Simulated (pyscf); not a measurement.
Thermochemistry of product channels of SiH₂ (SMILES [SiH2]) [singlet] + SiH₂ (SMILES [SiH2]) [singlet] on the singlet surface, in kcal/mol, from ωB97M-D3(BJ)/def2-TZVP energies (ideal gas, 1 atm, RRHO with modes under 100 cm⁻¹ raised to 100, one conformer, R ln 2 for rigid chiral ones). PySCF, gas phase, ωB97X-D3(BJ)/def2-SVP geometries.

```
products                                                              ΔE  ΔH(298 K)  ΔG(298 K)   ΔG(600 K)
------------------------------------------------------------  ----------  ---------  ---------  ----------
H₂Si=SiH₂ (SMILES [SiH2]=[SiH2])                              (withheld)      -55.6      -45.0       -34.5
:Si=SiH₂ (SMILES [Si]=[SiH2]) [singlet] + H₂ (SMILES [H][H])       -16.5      -15.3      -13.3       -11.6
:HSi–SiH₃ (SMILES [SiH][SiH3]) [singlet]                           -55.5      -52.2      -42.9  (withheld)
```

Task: Some entries are withheld; supply them.

Result: 
- H₂Si=SiH₂ (SMILES [SiH2]=[SiH2]), ΔE: -59.3
- :HSi–SiH₃ (SMILES [SiH][SiH3]) [singlet], ΔG(600 K): -33.5

These are energies of the channels, which say nothing of barriers.
